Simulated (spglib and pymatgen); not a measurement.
## DyGa$_{3}$Ni$_{2}$ in P6/mmm

```cif
data_Dy3Ga9Ni6
_chemical_formula_sum 'Dy3 Ga9 Ni6'
_space_group_name_H-M_alt 'P6/mmm'
_space_group_IT_number 191
_space_group_name_Hall '-P 6 2'
_cell_length_a 8.90728
_cell_length_b 8.90728
_cell_length_c 4.02433
_cell_angle_alpha 90.000
_cell_angle_beta 90.000
_cell_angle_gamma 120.000
loop_
_atom_site_label
_atom_site_type_symbol
_atom_site_symmetry_multiplicity
_atom_site_Wyckoff_symbol
_atom_site_fract_x
_atom_site_fract_y
_atom_site_fract_z
_atom_site_occupancy
Dy1 Dy 2 c 0.33333 0.66667 0.00000 1
Dy2 Dy 1 b 0.00000 0.00000 0.50000 1
Ga1 Ga 6 j 0.00000 0.29311 0.00000 1
Ga2 Ga 3 g 0.50000 0.50000 0.50000 1
Ni1 Ni 6 m 0.18266 0.36533 0.50000 1
```

Task: How many optical modes are there at Γ, of which symmetry, and which show in IR and Raman spectra?

Result: Point group 6/mmm, 18 atoms in the primitive cell, 54 modes. Γ = 2A1g + 2A2g + 2B1g + B2g + 2E1g + 5E2g + 5A2u + 3B1u + 3B2u + 8E1u + 3E2u. Acoustic: A2u + E1u. IR active: 4A2u + 7E1u. Raman active: 2A1g + 2E1g + 5E2g. Silent: 2A2g + 2B1g + B2g + 3B1u + 3B2u + 3E2u. (Labels as in phonopy's character tables, standard setting.)

Task: State what symmetry allows for the dielectric, piezoelectric and elastic tensors.

Result: 
```
Quantity                                                                                Value
------------------------  -------------------------------------------------------------------
Point group                                                                             6/mmm
Centre of inversion                                                                       yes
Chiral (Sohncke) group                                                                     no
Spontaneous polarisation                                                            forbidden
Dielectric tensor                                       2 independent; non-zero ε11, ε22, ε33
Piezoelectric tensor                                                                 all zero
Elastic tensor            5 independent; non-zero C11, C12, C13, C22, C23, C33, C44, C55, C66
```

(Cartesian frame: a along x, b in the xy plane; Voigt indices.)

The structure is the DFT-relaxed one (GGA, GGA+U or r2SCAN) of Materials Project entry mp-542992. By spglib and pymatgen, symprec 0.01 Å.
